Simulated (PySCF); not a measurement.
Gas-phase reaction: Si + C4H6 (butadiene) → (CH3)2Si + 2 C

Computed with PySCF (xtb for GFN2) and rigid-rotor harmonic-oscillator thermochemistry at 1 bar. † marks an energy on the PBE0/def2-TZVP geometry and frequencies; other levels use their own. CCSD(T) freezes the core. Open shells (unrestricted): Si (multiplicity 3, electronic degeneracy 9), C (multiplicity 3, electronic degeneracy 9); the rest are closed-shell singlets. GFN2 has no spin-polarisation term. Spin-orbit splitting is ignored; it lowers the true energy and changes the entropy of Si, C. B3LYP is the form with VWN-RPA correlation. No R ln 2 is added for the mirror-image form of (CH3)2Si. (CH3)2Si: computed as isolated molecules; such fragments, hydroxides, amides, oligomers or adducts are transient or little studied in the gas. CCSD(T) isn't extrapolated to the basis-set limit; its ΔH°(298 K) is 1011.3 kJ in def2-SVP and 982.3 kJ in def2-TZVPP. The harmonic model lacks anharmonicity and excited electronic states, which grow with temperature; levels with a mode under 35 cm⁻¹ are left out. Internal rotation in C4H6 (butadiene), (CH3)2Si is treated as a harmonic vibration of one conformer, which makes the entropy rough.

ΔH° and ΔS° at 298 K: B3LYP/def2-TZVP† 1019 kJ, 168 J/K; CCSD(T)/def2-SVP† 1011 kJ, 168 J/K; CCSD(T)/def2-TZVPP† 982 kJ, 168 J/K; GFN2-xTB 1399 kJ, 174 J/K; M06-2X/def2-TZVP† 1004 kJ, 168 J/K.

Problem. With the heat capacities included, give log10 K (1 bar) at 500, 1000, 1200, 1600, 2000 K from B3LYP/def2-TZVP†, CCSD(T)/def2-SVP†, CCSD(T)/def2-TZVPP†, GFN2-xTB, M06-2X/def2-TZVP†.

Solution. 
```
T (K)  B3LYP/def2-TZVP†  CCSD(T)/def2-SVP†  CCSD(T)/def2-TZVPP†  GFN2-xTB  M06-2X/def2-TZVP†
-----  ----------------  -----------------  -------------------  --------  -----------------
500               -97.5              -96.7                -93.7    -137.0              -96.0
1000              -43.9              -43.5                -42.0     -63.6              -43.1
1200              -34.9              -34.6                -33.3     -51.3              -34.3
1600              -23.7              -23.4                -22.5     -36.0              -23.2
2000              -17.0              -16.8                -16.0     -26.9              -16.6
```
